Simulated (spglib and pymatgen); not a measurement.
A powder of Y5Ir3 is hexagonal.

Simulated powder pattern, Cu Kα, λ = 1.54184 Å (kinematic, ideal powder, no thermal factors, no anomalous dispersion; the 18 strongest lines at most, above 1 %, up to 2θ = 90°):

| 2θ (°) | I/Imax (%) |
|---|---|
| 12.24 | 25 |
| 21.28 | 17 |
| 25.66 | 40 |
| 28.57 | 40 |
| 32.77 | 14 |
| 35.86 | 100 |
| 35.90 | 88 |
| 37.30 | 61 |
| 38.06 | 19 |
| 47.62 | 41 |
| 47.65 | 13 |
| 52.74 | 14 |
| 55.46 | 29 |
| 59.14 | 13 |
| 64.50 | 17 |
| 70.54 | 19 |
| 71.94 | 20 |
| 72.04 | 18 |

**Question.** Assign Miller indices and find the cell.

**Answer.** Centring P, a = b = 8.3500 Å, c = 6.2488 Å, α = β = 90.00°, γ = 120.00°. Lines: 12.24° (1 0 -1 0), 21.28° (1 1 -2 0), 25.66° (1 1 -2 1), 28.57° (0002), 32.77° (2 1 -3 0), 35.86° (2 1 -3 1), 35.90° (1 1 -2 2), 37.30° (3 0 -3 0), 38.06° (2 0 -2 2), 47.62° (3 1 -4 1), 47.65° (3 0 -3 2), 52.74° (2 2 -4 2), 55.46° (2 1 -3 3), 59.14° (0004), 64.50° (3 1 -4 3), 70.54° (4 2 -6 1), 71.94° (5 0 -5 2), 72.04° (3 0 -3 4). The structure behind the pattern has space group P6₃/mcm (No. 193); the lines alone need not fix it.

Coordinates from mp-1189119 of the Materials Project (computed, not measured). Analysis: spglib and pymatgen, 0.01 Å.
